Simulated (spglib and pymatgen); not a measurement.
Simulated powder pattern, Cu Kα, λ = 1.54184 Å (kinematic, ideal powder, no thermal factors, no anomalous dispersion; the 14 strongest lines at most, above 1 %, up to 2θ = 90°):

| 2θ (°) | I/Imax (%) |
|---|---|
| 12.35 | 5.1 |
| 21.47 | 6.2 |
| 24.84 | 25 |
| 30.44 | 4.5 |
| 32.96 | 100 |
| 43.42 | 11 |
| 43.74 | 35 |
| 50.67 | 8.2 |
| 55.84 | 21 |
| 63.34 | 21 |
| 73.04 | 8.8 |
| 73.51 | 18 |
| 80.37 | 5.7 |
| 89.19 | 5.4 |

**Question.** Pick the candidate that matches the pattern.
A) Ce4SiRh12, Im-3m (No. 229), a = b = c = 8.2518 Å, α = β = γ = 90.00°
B) NdAlSi, P-6m2 (No. 187), a = b = 4.2109 Å, c = 4.2437 Å, α = β = 90.00°, γ = 120.00°
C) Nd2Si3Rh, P6₃/mmc (No. 194), a = b = 8.2776 Å, c = 8.3358 Å, α = β = 90.00°, γ = 120.00°
D) NdSi2Ni9, I4₁/amd, origin choice 1 (No. 141), a = b = 9.7307 Å, c = 6.1444 Å, α = β = γ = 90.00°

**Answer.** C, Nd2Si3Rh, P6₃/mmc (No. 194), a = b = 8.2776 Å, c = 8.3358 Å, α = β = 90.00°, γ = 120.00°

Other candidates: NdAlSi, DFT-relaxed, Materials Project mp-1220155; NdSi2Ni9, DFT-relaxed, Materials Project mp-1190833; Ce4SiRh12, DFT-relaxed, Materials Project mp-1190081.

Structure: Materials Project mp-5082, relaxed with DFT. By spglib and pymatgen, symprec 0.01 Å.
